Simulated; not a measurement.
System: C$_{2}$H$_{2}$ClF$_{3}$ (charge 0, singlet). 
Structure (B3LYP-D3(BJ)/def2-TZVP minimum search):
```xyz
8

C     -0.7468    -0.5363    -0.3693
C      0.7252    -0.2391    -0.1612
F      1.0808     0.9542    -0.6575
F      1.4501    -1.1814    -0.8035
F      1.0751    -0.2701     1.1323
Cl    -1.7884     0.6567     0.4435
H     -0.9630    -1.5209     0.0362
H     -0.9583    -0.5146    -1.4348
```
Charge 0, spin multiplicity 1.

Basis-set convergence of Hartree-Fock and MP2 correlation energies (hartree) with the program. Cores are frozen in the correlated levels unless marked. Spin-orbit coupling is left out. No relativistic terms.

```json
[
 {"basis": "aug-cc-pV(D+d)Z", "functions": "165", "E(HF)": "-834.78290", "E(corr, MP2)": "-1.03629"},
 {"basis": "aug-cc-pV(T+d)Z", "functions": "331", "E(HF)": "?", "E(corr, MP2)": "?"}
]
```

Question: Complete the blanks.

Answer: 
- aug-cc-pV(T+d)Z, E(HF): -834.89945
- aug-cc-pV(T+d)Z, E(corr, MP2): -1.29524
